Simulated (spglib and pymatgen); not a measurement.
Space group Fm-3m (No. 225); a = b = c = 10.6845 Å, α = β = γ = 90.00°

```
atom  site  symmetry       x       y       z
----  ----  --------  ------  ------  ------
In      4a      m-3m  0.0000  0.0000  0.0000
In      8c      -43m  0.2500  0.2500  0.2500
Co     32f       .3m  0.3867  0.3867  0.3867
Co     48h      m.m2  0.0000  0.1722  0.1722
B      24e      4m.m  0.0000  0.0000  0.2759
```

Primitive lattice vectors (Å):
```
0.0000  5.3422  5.3422
5.3422  0.0000  5.3422
5.3422  5.3422  0.0000
```

### Question
Give the reciprocal lattice vectors (with 2π) and the volume of the Brillouin zone.

### Answer
rows in 1/Å:
```
-0.5881   0.5881   0.5881
 0.5881  -0.5881   0.5881
 0.5881   0.5881  -0.5881
```

Zone volume 0.8135 Å⁻³.

### Question
How many irreducible k-points remain of a Γ-centred 8×8×8 mesh, with time reversal?

### Answer
29 of 512.

The structure is the DFT-relaxed one (GGA, GGA+U or r2SCAN) of Materials Project entry mp-1193971. (spglib and pymatgen; tolerance 0.01 Å.)
